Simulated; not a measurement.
# Habitual settings against a tight run: VHgO₃ (P1, 10 atoms in the cell)

Self-consistent single point.

```xyz
10
Lattice="3.5834 0.0000 0.0000 -0.1069 4.8776 0.0000 -1.7250 -0.5913 8.4309" Properties=species:S:1:pos:R:3 pbc="T T T"
V      0.8660     1.3373     7.3214
V      0.8902     2.9386     1.1129
Hg    -0.2988     0.6661     3.5072
Hg     2.0662     3.5865     4.8614
O      0.9303     2.0075     5.7073
O      0.7211     2.3293     2.6974
O      0.8674    -0.2319     7.0567
O      0.8600     4.5490     1.4162
O     -0.7998     1.7933     7.6986
O      2.6555     2.4557     0.7755
```

Method: PBEsol, default PAW files made with PBE (plane waves).

Base settings: basis.ecutwfc = 30.9 Ry; kpoints.mp_grid.grid = 6 5 3; kpoints.mp_grid.shift = 0.5 0.5 0.5; hamiltonian.xc = pbesol; hamiltonian.pseudopotentials = {kind: paw} (the program's default PAW files); scf.occupations.method = gaussian; scf.occupations.width = 0.0015 Ry.

Tight run (finer mesh or higher cutoff; not a proven limit): basis.ecutwfc: 30.9 Ry → 43.4 Ry; kpoints.mp_grid.grid: 6 5 3 → 9 7 5; scf.convergence.dr2_threshold: default (1e-07 eV) → 1e-09 eV. It gave top of the valence band (on the code's own zero) 7.19 eV; gap on the k-point mesh 1.93 eV; pressure -0.02 GPa; largest force (vector length) 2.267 eV/Å.

Quick runs, as changes from the base:
- A: the base itself
- B: basis.ecutwfc: 30.9 Ry → 24.6 Ry; kpoints.mp_grid.grid: 6 5 3 → 2 2 2; hamiltonian.xc: pbesol → lda; scf.occupations.method: gaussian → methfessel_paxton; scf.occupations.width: 0.0015 Ry → 0.02 Ry [LDA (PW92)]
- C: basis.ecutwfc: 30.9 Ry → 24.6 Ry; kpoints.mp_grid.grid: 6 5 3 → 6 6 6; scf.occupations.method: gaussian → methfessel_paxton; scf.occupations.width: 0.0015 Ry → 0.0367 Ry
- D: kpoints.mp_grid.grid: 6 5 3 → 4 4 4; hamiltonian.xc: pbesol → lda [LDA (PW92)]
- E: basis.ecutwfc: 30.9 Ry → 18.4 Ry; kpoints.mp_grid.grid: 6 5 3 → 1 1 1; scf.convergence.dr2_threshold: default (1e-07 eV) → 0.0001 eV
- F: basis.ecutwfc: 30.9 Ry → 21.7 Ry; kpoints.mp_grid.grid: 6 5 3 → 4 4 4

Dashes: energy of B, D, another energy zero; time of B, E, F, under 30 s.

Gaps are read on each run's own mesh, which may miss the band edges.

† marks runs with another functional, U, potentials or spin treatment: their distance from the tight run is not a convergence error alone.

The count of work is k-points × plane waves × bands × iterations; it is no time. Core times come from one kind of shared machine and are given to one figure; runs under 30 s give none.

Pressures in the table are the program's without its Pulay estimate, at a fixed set of plane waves; the tight run's value above holds the estimate.

The starting cell comes from a database of computed structures (which also holds hypothetical and non-ambient phases and stackings), without a prior relaxation at this level. Its atoms were displaced at random from the sites of space group no. 2. Spin-orbit coupling is off. In the base run, forces exceed 1 eV/Å. The shifted mesh does not hold Γ, so a gap read on it misses any band edge there.

| run | energy less tight (meV/atom) | pressure less tight (GPa) | largest miss in a force vector (eV/Å) | gap on the mesh less tight (eV) | count of work / tight | core time / tight (rough) |
|---|---|---|---|---|---|---|
| A | 4.4 | -0.50 | 0.007 | 0.128 | 0.14 | 0.2 |
| B† | – | -14.26 | 0.421 | 0.607 | 0.0087 | – |
| C | 106.1 | -8.90 | 0.067 | 0.118 | 0.24 | 0.3 |
| D† | – | -5.02 | 0.363 | 0.228 | 0.097 | 0.1 |
| E | 1708.2 | -92.03 | 6.642 | -0.169 | 0.0011 | – |
| F | 391.3 | -27.29 | 0.309 | 0.263 | 0.057 | – |

Among the runs at the tight run's level, the energy misses run from 4.4 to 1708.2 meV/atom.

Keys are those of the program.
